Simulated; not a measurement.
# Stack of 2H-MoTe2 under 2H-WTe2, upper layer turned by 180° in a perpendicular field, part 2 of 2

Wanted: the out-of-plane response of the stack of 2H-MoTe2 under 2H-WTe2, upper layer turned by 180°. A positive field points along +c.

Plane-wave DFT, PBE-D3(BJ), built-in PAW.

So far. Step 2 (Relaxing the slab): The lattice constant a goes from 3.550 to 3.503 Å.

### Step 3. Single point, field 0, start network

A sawtooth potential applies the field, turning back in the middle of the vacuum. With the dipole correction the typed value is the field outside the slab. The induced dipole is small, so the SCF threshold is tight.

The cell differs from the one that the last finished run ended in (c 53.158 → 28.498 Å).

input.yaml

```yaml
crystal:
  lattice:
    - [3.5029461378, 0.0, 0.0]
    - [-1.7514730689, 3.0336403434, 0.0]
    - [0.0, 0.0, 28.498214239]
  atoms:
    - { symbol: Te, position: [0.3333333333, 0.6666666667, 0.3158092618] }
    - { symbol: Mo, position: [0.0, 0.0, 0.3795110851] }
    - { symbol: Te, position: [0.3333333333, 0.6666666667, 0.4432512482] }
    - { symbol: Te, position: [0.0, 0.0, 0.55604263] }
    - { symbol: W, position: [0.3333333333, 0.6666666667, 0.6201548784] }
    - { symbol: Te, position: [0.0, 0.0, 0.6841907382] }
kpoints:
  mp_grid: { grid: [18, 18, 1] }
  band_path:
    path: [[0, 0, 0], [0.5, 0, 0], [0.33333333, 0.33333333, 0], [0, 0, 0]]
    npoints: 16
hamiltonian:
  xc: pbe
  dispersion: d3bj
scf:
  occupations: { method: fermi_dirac, width: 0.02585 }
  convergence: { dr2_threshold: 1.0e-10 }
efield:
  axis: 3
  dipole_correction: true
  ramp_position: 0.97
  ramp_width: 0.06
  amplitude: 0
output:
  dos: { projected: true, e_range: [-6, 5] }
  write_potential: true
  write_density: true
  volumetric_format: npy
  elf: true
```

On the command line:

```sh
> dft run input.yaml --threads 4 --pin off --max-ram 6144MiB --backend cpu --events-out ev --progress --plain --runs-dir out
```

Numbers of over 12 decimals in the logs are rounded to 6 here.

What it wrote:

```text
[...]
Crystal: 6 atoms, lattice volume = 302.841 Å³
Basis set: ecut = 420 eV, 5885 PW (Γ)
Bands: 56, of which v1, the nominal top of the filled ones, is band 46 counted from 1 (45 counted from 0)
Symmetry: 6 space group operations
[...]
k-points: 37 of 324 (time reversal used)
[...]
SCF iter   1: F=—  HF=-43264.395791 eV  |F-HF|=—  |Δ(HF+E_count)|=         —  Δρ=3.22e-3  dr2=7.86e-2  ethr=1.77e-3  p=0.007 e·Å  D=4.11e-3 V/Å  ΔV_dip=-0.12 eV  dr2_dipole=2.07e-4  V_vac-E_F(+/−)=4.15/4.27 eV  ⟨swp⟩=11.4  Hψ=9488  notcnv=0  defer=3
efield: sawtooth ramp at fractional position 0.9700 (set: `efield.ramp_position`, or a place that a band, a saddle search or an elastic batch's reference lends), width 0.0600; the density the first Hamiltonian is built on has a dipole p = 0.007 e·Å; the dipole correction subtracts the counter field D = 4.11e-3 V/Å, which shifts the + side's vacuum level by -0.12 eV against the − side's; the planar-averaged density in the ramp window peaks in size at 3.8e-5 e/Å³
[...]
SCF iter   2: F=—  HF=-43264.400367 eV  |F-HF|=—  |Δ(HF+E_count)|=   4.58e-3  Δρ=1.95e-3  dr2=5.11e-2  ethr=8.54e-5  p=0.003 e·Å  D=1.91e-3 V/Å  ΔV_dip=-0.05 eV  dr2_dipole=1.48e-5  V_vac-E_F(+/−)=4.33/4.38 eV  ⟨swp⟩=3.3  Hψ=3502  notcnv=0  defer=105
[...]
SCF iter  14: F=-43264.401223 eV  HF=-43264.401223 eV  |F-HF|=8.73e-11  |Δ(HF+E_count)|=  3.20e-10  Δρ=7.01e-8  dr2=5.44e-11  ethr=1.00e-12  p=0.003 e·Å  D=1.88e-3 V/Å  ΔV_dip=-0.05 eV  dr2_dipole=1.31e-12  V_vac-E_F(+/−)=4.16/4.21 eV  ⟨swp⟩=12.5  Hψ=6527  notcnv=0
SCF 1 converged in 14 iterations: F = -43264.401223 eV  dr2 = 5.44e-11
[...]
NSCF: frozen V_eff on 49 k-points
efield: sawtooth ramp at fractional position 0.9700 (kept from the solve that this one continues, or follows in the run), width 0.0600; the density the first Hamiltonian is built on has a dipole p = 0.003 e·Å; the dipole correction subtracts the counter field D = 1.88e-3 V/Å, which shifts the + side's vacuum level by -0.05 eV against the − side's; the planar-averaged density in the ramp window peaks in size at 6.0e-6 e/Å³
[...]
SCF converged after 14 iterations
Free energy (F): -43264.401223 eV
[...]
Internal energy: -43264.401223 eV  (E = F + TS)
E sigma→0 (E₀):  -43264.401223 eV
Fermi energy:    4.388213 eV
Dipole field:    D = 0.001879 V/Å  (p = 0.003145 e·Å, saw-weighted, corrected)
Work function:   Φ+ = 4.1612 eV   Φ− = 4.2147 eV
Levels:          The Fermi level and band energies are counted from a zero that moves with the ramp; work functions are not
[...]
--- Band table (eV; the first three rows and the last of 37) ---
  k-point 0: bands = [... 42 lower, 3.0761, 3.0761, 3.0828, 3.9444, 6.9098, 6.9098, 7.0771, 7.0771, ... 6 higher]
  k-point 1: bands = [... 42 lower, 3.0067, 3.0515, 3.1255, 3.9272, 6.7167, 6.8797, 6.9148, 6.9702, ... 6 higher]
  k-point 2: bands = [... 42 lower, 2.9007, 3.0695, 3.1390, 3.8191, 6.3292, 6.3863, 6.5120, 6.5888, ... 6 higher]
  k-point 36: bands = [... 42 lower, 1.9615, 1.9708, 3.7029, 3.9222, 4.9632, 5.1259, 5.3585, 6.0570, ... 6 higher]
```

Run time: 71 s. Hardware: 4 threads of Intel Xeon at 2.50GHz (Skylake/Cascade Lake), shared host; peak memory 1.2 GiB; 3.6 min of CPU time.

This step gave:

| Property | Result |
| --- | --- |
| dipole along the normal | 0.003145 e·Å |
| gap along the path | 0.8964 eV |
| smallest direct gap along the path | 1.041 eV |
| step between the vacuum levels | -0.05352 eV |
| ionisation energy, upper face | 4.605 eV |
| electron affinity, upper face | 3.709 eV |
| ionisation energy, lower face | 4.659 eV |
| gap, the smaller of path and mesh | 0.8964 eV |

Running mean over a fixed 2.5 Å (it still follows the layers) of the planar mean; the ramp of the sawtooth is left out. Table of electron's electrostatic potential energy less the Fermi level by z:

z (Å), electron's electrostatic potential energy less the Fermi level (eV) and a bar from the least value:
```
        4       4.21 ##############################
        5       4.21 ##############################
        6       4.14 ##############################
        7       3.00 ###########################
        8       0.52 ######################
        9      -2.98 #############
       10      -7.45 ###
       11      -8.84 
       12      -6.03 ######
       13      -1.70 ################
       14      -0.40 ###################
       15      -0.31 ####################
       16      -3.75 ############
       17      -7.83 ##
       18      -8.61 #
       19      -5.38 ########
       20      -1.15 ##################
       21       1.49 ########################
       22       3.86 #############################
       23       4.14 ##############################
       24       4.16 ##############################
       25       4.16 ##############################
```

The density of states has structure finer than the step of the table below, so its rows give means over 0.25 eV, whole bins alone (the curve runs from -6 to 2.44 eV). Peaks (eV: height): -3.930: 12.7, -3.850: 11.9, -2.440: 12.2, 0.890: 11.7, 1.110: 12.1, 1.360: 11.3, 1.550: 14.8.

Table of density of states by energy, zero at the Fermi level of the run, which the smearing sets inside the gap; means over each step:

```
energy (eV)  density of states (states/eV a cell)
      -5.75                                  3.05
      -5.50                                  4.50
      -5.25                                  6.10
      -5.00                                  3.73
      -4.75                                  3.32
      -4.50                                  2.14
      -4.25                                  6.16
      -4.00                                  5.18
      -3.75                                  4.81
      -3.50                                  4.59
      -3.25                                  5.30
      -3.00                                  5.25
      -2.75                                  4.04
      -2.50                                  5.86
      -2.25                                  7.98
      -2.00                                  7.25
      -1.75                                  6.76
      -1.50                                  4.36
      -1.25                                  5.51
      -1.00                                  6.94
      -0.75                                  3.79
      -0.50                                 0.847
      -0.25                                     0
       0.00                                     0
       0.25                                     0
       0.50                                  1.13
       0.75                                  4.53
       1.00                                  5.94
       1.25                                  7.88
       1.50                                  7.79
       1.75                                  6.33
       2.00                                  5.32
       2.25                                  4.25
```

Projected DOS per atom over height of the atomic layer and energy from the Fermi level. Layers: Te Mo Te Te W Te from below.

Ten even steps from '0' (0.00 states/eV) to '9' (3.24 states/eV), each cell a mean:
```
121231
121151
251192
291151
161010
000000
000000
000000
141141
251152
242131
353243
343343
131121
232232
222122
333222
112222
111111
322111
223322
001211
```
Columns: height of the atomic layer (Å) from 9 to 19.5 (not evenly spaced); rows upwards: energy from the Fermi level (eV) from -5.96 to 2.41.

Electronic bands along the path, in eV, zero at the Fermi level of the run, which the smearing sets inside the gap:

```
  point  band 43  band 44  band 45  band 46  band 47  band 48  band 49  band 50
      Γ    -1.31    -1.31    -1.31    -0.44     2.52     2.52     2.69     2.69
halfway    -1.60    -1.54    -1.49    -1.36     0.87     1.22     1.54     1.70
      M    -1.53    -1.42    -1.00    -0.78     0.88     1.16     1.38     1.68
halfway    -2.46    -2.25    -0.91    -0.72     0.85     1.21     1.41     1.60
      K    -2.43    -2.42    -0.69    -0.47     0.57     0.74     0.97     1.67
halfway    -1.61    -1.47    -1.20    -1.07     0.54     0.97     1.25     1.40
      Γ    -1.31    -1.31    -1.31    -0.44     2.52     2.52     2.69     2.69
```

Valence density in the ca plane at fractional y = 0.667, with atoms of Te and W within 0.2 Å of it. It is the smooth field of the valence electrons, not physical close to the nuclei.

Ten steps, logarithmic in the rise over the least value, from '0' (0 e/Å³) to '9' (15 e/Å³), each cell a mean:
```
11112222211111000122322211222322100000000000
11112232211110000123322111122332110000000000
22222222222211000122222222222222100000000000
34332212233432100111222344322221100000000000
78642112347863210001123577632111000000000000
99852112369985210001124677742110000000000000
89852112358974210001124677642110000000000000
56532212235653210011222466532211000000000000
23222222223321100112222233222221100000000000
```
Columns run along c (16.0 Å, from fractional 0.31 to 0.87 of the cell), rows up along a (3.5 Å). Atoms in or near the plane, at fractional coordinates: Te at (0.32, 0.33), Te at (0.44, 0.33), W at (0.62, 0.33).

ELF in the ca plane at fractional y = 0.667, with atoms of Te and W within 0.2 Å of it. It is the smooth field of the valence electrons, not physical close to the nuclei.

Values, 5 rows by 16 columns, each cell a mean:
```
0.00 0.00 0.00 0.00 0.00 0.04 0.19 0.34 0.19 0.20 0.31 0.24 0.15 0.61 0.51 0.43
0.00 0.00 0.00 0.00 0.03 0.25 0.50 0.49 0.32 0.23 0.48 0.48 0.19 0.51 0.54 0.34
0.00 0.00 0.00 0.01 0.17 0.70 0.60 0.22 0.42 0.34 0.31 0.40 0.42 0.15 0.34 0.48
0.00 0.00 0.00 0.01 0.21 0.76 0.53 0.10 0.40 0.33 0.22 0.31 0.47 0.09 0.26 0.49
0.00 0.00 0.00 0.00 0.07 0.46 0.64 0.47 0.40 0.29 0.50 0.55 0.28 0.37 0.51 0.35
```
Columns run along c (16.0 Å, from fractional 0.07 to 0.63 of the cell), rows up along a (3.5 Å). Atoms in or near the plane, at fractional coordinates: Te at (0.32, 0.33), Te at (0.44, 0.33), W at (0.62, 0.33).

Electrostatic potential energy in the ca plane at fractional y = 0.667, with atoms of Te and W within 0.2 Å of it. With pseudopotentials it is smooth inside the atoms' cores, unlike the true potential.

Ten even steps from '0' (-34 eV) to '9' (20 eV), each cell a mean:
```
77766555677777777764456777766445677777777777
77776545677777777654456777765445677777777777
66666656666667777765566666666556777777777777
33356666653335777776666422466667777777777777
78635776537863677777764100046777777777777777
99945776459994577777763000026777777777777777
99845776449983577777763000036777777777777777
45446676634534677777765200256777777777777777
54566666665456777766666655566666777777777777
```
Columns run along c (16.0 Å, from fractional 0.31 to 0.87 of the cell; values clipped at the 3rd and 97th percentile), rows up along a (3.5 Å). Atoms in or near the plane, at fractional coordinates: Te at (0.32, 0.33), Te at (0.44, 0.33), W at (0.62, 0.33).

The gap is 0.90 eV, with the valence edge 4.60 eV and the conduction edge 3.71 eV under the upper vacuum level. Spin-orbit coupling, left out in this run, matters for the bands of elements this heavy.

### Step 4. Atoms held, field 0.1 V/Å

input.yaml: that of step 3 with these lines changed.

```diff
@@ -26,7 +26,6 @@
   dipole_correction: true
-  ramp_position: 0.97
-  ramp_width: 0.06
-  amplitude: 0
+  ramp_position: 0.9677
+  ramp_width: 0.0646
+  amplitude: 0.1
 output:
-  dos: { projected: true, e_range: [-6, 5] }
   write_potential: true
@@ -34,2 +33 @@
   volumetric_format: npy
-  elf: true
```

What it wrote:

```text
[...]
Crystal: 6 atoms, lattice volume = 302.841 Å³
Basis set: ecut = 420 eV, 5885 PW (Γ)
Bands: 56, of which v1, the nominal top of the filled ones, is band 46 counted from 1 (45 counted from 0)
Symmetry: 6 space group operations
[...]
k-points: 37 of 324 (time reversal used)
[...]
k-point 0: bands = [... 42 lower, 3.0813, 3.1036, 3.1036, 3.9462, 6.8882, 6.8882, 7.0835, 7.0835, ... 6 higher]
  k-point 1: bands = [... 42 lower, 3.0340, 3.0455, 3.1461, 3.9288, 6.6932, 6.8703, 6.8988, 6.9775, ... 6 higher]
  k-point 2: bands = [... 42 lower, 2.9002, 3.0496, 3.1566, 3.8204, 6.2942, 6.3638, 6.5475, 6.6098, ... 6 higher]
  k-point 36: bands = [... 42 lower, 1.9432, 1.9872, 3.6837, 3.9398, 4.9344, 5.1535, 5.3449, 6.0696, ... 6 higher]
[key lines of the parts left out:]
SCF converged after 17 iterations
Free energy (F): -43264.405248 eV
Fermi energy:    4.385127 eV
Dipole field:    D = 0.046218 V/Å  (p = 0.077351 e·Å, saw-weighted, corrected)
```

Run time: 84 s. Hardware: 4 threads; peak memory 1.1 GiB; 4 min of CPU time.

The dipole is 0.0774 e·Å, 0.0742 e·Å from its value without field, and the gap 0.884 eV.

### Step 5. Atoms held, field -0.1 V/Å

input.yaml: that of step 4 with these lines changed.

```diff
@@ -28,3 +28,3 @@
   ramp_width: 0.0646
-  amplitude: 0.1
+  amplitude: -0.1
 output:
```

What it wrote:

```text
[...]
Crystal: 6 atoms, lattice volume = 302.841 Å³
Basis set: ecut = 420 eV, 5885 PW (Γ)
Bands: 56, of which v1, the nominal top of the filled ones, is band 46 counted from 1 (45 counted from 0)
Symmetry: 6 space group operations
[...]
k-points: 37 of 324 (time reversal used)
[...]
k-point 0: bands = [... 42 lower, 3.0483, 3.0483, 3.0855, 3.9427, 6.9267, 6.9267, 7.0656, 7.0656, ... 6 higher]
  k-point 1: bands = [... 42 lower, 2.9794, 3.0469, 3.1200, 3.9256, 6.7359, 6.8740, 6.9267, 6.9712, ... 6 higher]
  k-point 2: bands = [... 42 lower, 2.8982, 3.0637, 3.1471, 3.8178, 6.3607, 6.4042, 6.4795, 6.5679, ... 6 higher]
  k-point 36: bands = [... 42 lower, 1.9353, 1.9981, 3.7164, 3.9083, 4.9913, 5.0971, 5.3693, 6.0453, ... 6 higher]
[key lines of the parts left out:]
SCF converged after 17 iterations
Free energy (F): -43264.404619 eV
Fermi energy:    4.390345 eV
Dipole field:    D = -0.042460 V/Å  (p = -0.071062 e·Å, saw-weighted, corrected)
```

Elapsed: 83 s, on 4 threads; peak memory 1.1 GiB; 4.2 min of CPU time.

The dipole is -0.0711 e·Å, -0.0742 e·Å from its value without field, and the gap 0.905 eV.

### Step 6. Response, atoms held

This step: plane-wave DFT, PBE-D3(BJ), built-in PAW; response to a field along the normal, atoms held.

The dipoles give the slope, and the difference of two potentials shows where the field is screened.

Numbers from this step:

| Quantity | Value |
| --- | --- |
| equivalent conductor thickness p/(ε₀AE) | 12.64 Å |
| distance between the outer atoms | 10.50 Å |

The dipole of the cell by applied field:

```
applied field (V/Å)  dipole of the cell (e·Å)
            -0.1000                   -0.0711
             0.0000                   0.00314
             0.1000                    0.0774
```

Local field over the applied field, running mean. From the potentials at -0.1 and 0.1 V/Å; running mean over 2.8 Å. The local field over applied field by z:

```
z (Å)  local field over applied field
  4.5                           0.995
  5.0                           0.988
  5.5                           0.968
  6.0                           0.922
  6.5                           0.831
  7.0                           0.695
  7.5                           0.539
  8.0                           0.378
  8.5                           0.229
  9.0                           0.117
  9.5                          0.0592
 10.0                          0.0374
 10.5                          0.0273
 11.0                          0.0256
 11.5                          0.0315
 12.0                          0.0423
 12.5                          0.0667
 13.0                           0.106
 13.5                           0.143
 14.0                           0.161
 14.5                           0.160
 15.0                           0.140
 15.5                           0.103
 16.0                          0.0641
 16.5                          0.0421
 17.0                          0.0330
 17.5                          0.0277
 18.0                          0.0296
 18.5                          0.0396
 19.0                          0.0607
 19.5                           0.118
 20.0                           0.230
 20.5                           0.379
 21.0                           0.540
 21.5                           0.696
 22.0                           0.833
 22.5                           0.923
 23.0                           0.968
 23.5                           0.988
 24.0                           0.995
```

Electrons, planar mean, per unit field. Induced electron density against z:

z (Å), induced electron density (e/Å³ per V/Å) and a bar from the least value:
```
        5    0.00005 ################
        6    0.00034 #################
        7    0.00181 #########################
        8    0.00291 ##############################
        9    0.00067 ###################
       10   -0.00042 #############
       11    0.00024 #################
       12   -0.00009 ###############
       13   -0.00067 ############
       14   -0.00068 ############
       15    0.00104 #####################
       16    0.00034 #################
       17   -0.00032 ##############
       18    0.00024 #################
       19   -0.00033 ##############
       20   -0.00087 ###########
       21   -0.00313 
       22   -0.00081 ############
       23   -0.00013 ###############
       24   -0.00002 ###############
```

The smaller of the gaps on the path and on the k-mesh, counted as 0 under 0.03 eV. Gap against applied field:

```
applied field (V/Å)  gap (eV)
            -0.1000     0.905
             0.0000     0.896
             0.1000     0.884
```

By hand: between -0.1 and 0.1 V/Å the dipole changes by 0.1484 e·Å, a slope of 0.7421 e·Å²/V. A perfect conductor of thickness t has p = ε₀AEt, so t = 180.95 × 0.7421 / 10.627 = 12.64 Å (e/ε₀ = 180.95 V·Å, A in Å²).

The induced dipole is that of a conductor 12.64 Å thick.

### Step 7. What came out

| Quantity | Value |
| --- | --- |
| gap without field | 0.896 eV |
| ionisation energy, upper face | 4.60 eV |
| electron affinity, upper face | 3.71 eV |
| step between the vacuum levels | -0.0535 eV |
| equivalent conductor thickness, atoms held | 12.6 Å |

**Reading.** The induced dipole equals that of a perfect conductor 12.64 Å thick, while the outer atoms lie 10.50 Å apart; an out-of-plane ε follows only once a thickness t is chosen, by 1 − 1/ε = 12.64 Å / t. The two faces differ: the vacuum level above lies 0.05 eV lower than the one below. The gap goes from 0.90 eV to 0.91 eV at -0.1 V/Å. Semilocal functionals give gaps that are too small, and excitons are not included. Spin-orbit coupling is left out, which matters for the bands of elements this heavy.

[Logs are printed without paths, hosts, clocks, repeated set-up lines and the standing remarks that a program may print on its own settings, such as how far it seeks lower states.]

[Hosts, paths, dates, database ids (printed as entryN), source tags and the programs' standing remarks are cut or masked in the printed files.]

[Maps of the electrostatic potential energy from the program leave out the sawtooth potential of an applied field or a dipole correction, so their vacuum need not be flat; planar profiles and work functions include it.]

[The density of states shown here was stored with 400 of the rows of the run's finer table, so its peaks can read low, often by over a quarter, or be missed, and its means over a window can be off by a tenth or more.]
